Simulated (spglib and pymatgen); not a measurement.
Si$_{2}$Ni$_{6}$B in P-62m

Space group P-62m (No. 189); a = b = 6.072 Å, c = 2.815 Å, α = β = 90.00°, γ = 120.00°

```csv
atom,site,symmetry,x,y,z
Si,2c,-6..,0.3333,0.6667,0.0000
Ni,3f,m2m,0.0000,0.2451,0.0000
Ni,3g,m2m,0.3896,0.3896,0.5000
B,1b,-62m,0.0000,0.0000,0.5000
```

**Question.** Expand the sites to the full conventional cell.

**Answer.** 9 atoms, in fractional coordinates:

```
atom       x       y       z
----  ------  ------  ------
Si    0.3333  0.6667  0.0000
Si    0.6667  0.3333  0.0000
Ni    0.0000  0.2451  0.0000
Ni    0.2451  0.0000  0.0000
Ni    0.7549  0.7549  0.0000
Ni    0.0000  0.6104  0.5000
Ni    0.3896  0.3896  0.5000
Ni    0.6104  0.0000  0.5000
B     0.0000  0.0000  0.5000
```

The structure is the DFT-relaxed one (GGA, GGA+U or r2SCAN) of Materials Project entry mp-4720. Worked out with spglib and pymatgen to 0.01 Å.
